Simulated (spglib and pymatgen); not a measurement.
```cif
data_C2Al2Zr4
_chemical_formula_sum 'Zr4 Al2 C2'
_space_group_name_H-M_alt 'P63/mmc'
_space_group_IT_number 194
_space_group_name_Hall '-P 6c 2c'
_cell_length_a 3.31940
_cell_length_b 3.31940
_cell_length_c 14.58196
_cell_angle_alpha 90.000
_cell_angle_beta 90.000
_cell_angle_gamma 120.000
loop_
_atom_site_label
_atom_site_type_symbol
_atom_site_symmetry_multiplicity
_atom_site_Wyckoff_symbol
_atom_site_fract_x
_atom_site_fract_y
_atom_site_fract_z
_atom_site_occupancy
Zr1 Zr 4 f 0.33333 0.66667 0.08676 1
Al1 Al 2 d 0.66667 0.33333 0.25000 1
C1 C 2 a 0.00000 0.00000 0.00000 1
```

**Question.** Which lines does a powder of this crystal give with Cu Kα radiation (λ = 1.54184 Å)?

**Answer.** Simulated powder pattern, Cu Kα, λ = 1.54184 Å (kinematic, ideal powder, no thermal factors, no anomalous dispersion; the 30 strongest lines at most, above 1 %, up to 2θ = 90°):

```csv
2θ (°),d (Å),I/Imax (%),hkl
12.14,7.291,35,(0002)
24.42,3.645,6.1,(0004)
31.11,2.875,20,(1 0 -1 0)
31.73,2.820,15,(1 0 -1 1)
33.51,2.674,1.2,(1 0 -1 2)
36.31,2.474,100,(1 0 -1 3)
36.99,2.430,19,(0006)
39.94,2.257,5.6,(1 0 -1 4)
44.24,2.047,2.9,(1 0 -1 5)
49.09,1.856,16,(1 0 -1 6)
54.39,1.687,5.4,(1 0 -1 7)
55.35,1.660,21,(1 1 -2 0)
56.90,1.618,3.6,(1 1 -2 2)
61.38,1.511,3.2,(1 1 -2 4)
63.83,1.458,1.0,(0 0 0 10)
64.87,1.437,2.5,(2 0 -2 0)
65.22,1.430,1.9,(2 0 -2 1)
66.21,1.411,16,(1 0 -1 9)
68.02,1.378,15,(2 0 -2 3)
68.45,1.371,19,(1 1 -2 6)
77.09,1.237,4.1,(2 0 -2 6)
78.75,1.215,2.3,(0 0 0 12)
81.33,1.183,1.7,(2 0 -2 7)
87.07,1.119,2.2,(1 0 -1 12)
89.46,1.095,2.6,(1 1 -2 10)
```

Coordinates from mp-3886 of the Materials Project (computed, not measured). By spglib and pymatgen, symprec 0.01 Å.
